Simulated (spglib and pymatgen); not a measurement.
Space group P4/nbm, origin choice 1 (No. 125); a = b = 6.0064 Å, c = 15.3143 Å, α = β = γ = 90.00°

```
atom  site  symmetry       x       y       z
----  ----  --------  ------  ------  ------
Nd      4h      2.mm  0.0000  0.5000  0.2440
Ga      8m       ..m  0.1727  0.3273  0.4290
Ga      8m       ..m  0.2506  0.2494  0.0836
Ga      4g       4..  0.0000  0.0000  0.3414
Ga      4g       4..  0.0000  0.0000  0.1821
Ni      2c      -42m  0.0000  0.5000  0.0000
```

Problem. Describe the stacking of atomic layers parallel to (100) and the surface mesh of an ideal cut.

Solution. Surface mesh 6.006 Å × 15.314 Å, angle 90.0°, area 91.98 Å². The stacking repeats (up to a lateral shift) every 6.006 Å. Layers (atoms within 0.1 Å grouped), per mesh:

```tsv
layer	height (Å)	atoms	gap to next (Å)
1	0.00	Ga4 Nd2 Ni	1.04
2	1.04	Ga2	0.46
3	1.50	Ga4	0.46
4	1.97	Ga2	1.04
5	3.00	Ga4 Nd2 Ni	1.04
6	4.04	Ga2	0.46
7	4.50	Ga4	0.46
8	4.97	Ga2	1.04
```

Structure: Materials Project mp-864627, relaxed with DFT. (spglib and pymatgen; tolerance 0.01 Å.)
